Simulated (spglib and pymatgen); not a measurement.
Space group Cmcm (No. 63); a = 12.878 Å, b = 7.471 Å, c = 9.432 Å, α = β = γ = 90.00°

| atom | site | symmetry | x | y | z |
|---|---|---|---|---|---|
| Tm | 8g | ..m | 0.3358 | 0.3338 | 0.2500 |
| Ga | 4c | m2m | 0.0000 | 0.1276 | 0.2500 |
| Ga | 16h | 1 | 0.1667 | 0.1680 | 0.0785 |
| Ga | 8f | m.. | 0.0000 | 0.6660 | 0.0679 |
| Ga | 8g | ..m | 0.1046 | 0.4417 | 0.2500 |
| Rh | 8e | 2.. | 0.3284 | 0.0000 | 0.0000 |
| Rh | 4a | 2/m.. | 0.0000 | 0.0000 | 0.0000 |

Q: Do the factor-group analysis of the Γ-point phonons.

A: Point group mmm, 28 atoms in the primitive cell, 84 modes. Γ = 11Ag + 11B1g + 8B2g + 9B3g + 8Au + 12B1u + 14B2u + 11B3u. Acoustic: B1u + B2u + B3u. IR active: 11B1u + 13B2u + 10B3u. Raman active: 11Ag + 11B1g + 8B2g + 9B3g. Silent: 8Au. (Labels as in phonopy's character tables, standard setting.)

Coordinates from mp-1208059 of the Materials Project (computed, not measured). Analysis: spglib and pymatgen, 0.01 Å.
